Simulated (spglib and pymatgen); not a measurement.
Space group Fd-3m, origin choice 1 (No. 227); a = 11.6876 Å, b = 11.6876 Å, c = 11.6876 Å, α = 90.00°, β = 90.00°, γ = 90.00°

```tsv
atom	site	symmetry	x	y	z
Nb	16c	.-3m	0.1250	0.1250	0.1250
Nb	48f	2.mm	0.0000	0.0000	0.3127
Co	32e	.3m	0.3298	0.3298	0.3298
C	16d	.-3m	0.6250	0.6250	0.6250
```

**Question.** How many optical modes are there at Γ, of which symmetry, and which show in IR and Raman spectra?

**Answer.** Point group m-3m, 28 atoms in the primitive cell, 84 modes. Γ = 2A1g + 2Eg + 3T1g + 5T2g + 4A2u + 4Eu + 9T1u + 5T2u. Acoustic: T1u. IR active: 8T1u. Raman active: 2A1g + 2Eg + 5T2g. Silent: 3T1g + 4A2u + 4Eu + 5T2u. (Labels as in phonopy's character tables, standard setting.)

Structure: Materials Project mp-1193683, relaxed with DFT. By spglib and pymatgen, symprec 0.01 Å.
